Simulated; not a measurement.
The cell below is in an arbitrary setting: basis, origin, orientation and order of atoms are not standard.

```cif
data_MgS
_chemical_formula_sum 'Mg1 S1'
_space_group_name_H-M_alt 'P 1'
_space_group_IT_number 1
_cell_length_a 3.26461
_cell_length_b 4.61686
_cell_length_c 3.26461
_cell_angle_alpha 45.000
_cell_angle_beta 90.000
_cell_angle_gamma 90.000
loop_
_space_group_symop_operation_xyz
  'x, y, z'
loop_
_atom_site_label
_atom_site_type_symbol
_atom_site_fract_x
_atom_site_fract_y
_atom_site_fract_z
_atom_site_occupancy
Mg1 Mg 0.86763 0.86914 0.74696 1
S1 S 0.36763 0.36914 0.74696 1
```

Question: Reduce this cell to its standard setting and name the space group.

Answer: Cubic, point group m-3m, Pearson symbol cP2, CsCl type structure; the primitive cell holds 2 atoms. Sites, in one of the equivalent choices of origin:

Space group Pm-3m (No. 221); a = 3.2646 Å, b = 3.2646 Å, c = 3.2646 Å, α = 90.00°, β = 90.00°, γ = 90.00°

```
atom  site  symmetry       x       y       z
----  ----  --------  ------  ------  ------
Mg      1a      m-3m  0.0000  0.0000  0.0000
S       1b      m-3m  0.5000  0.5000  0.5000
```

Relaxed structure: r2SCAN, not spin-polarised, no dispersion term. The cell is a decorated prototype, which may or may not be a known phase. Analysis: spglib and pymatgen, 0.01 Å.
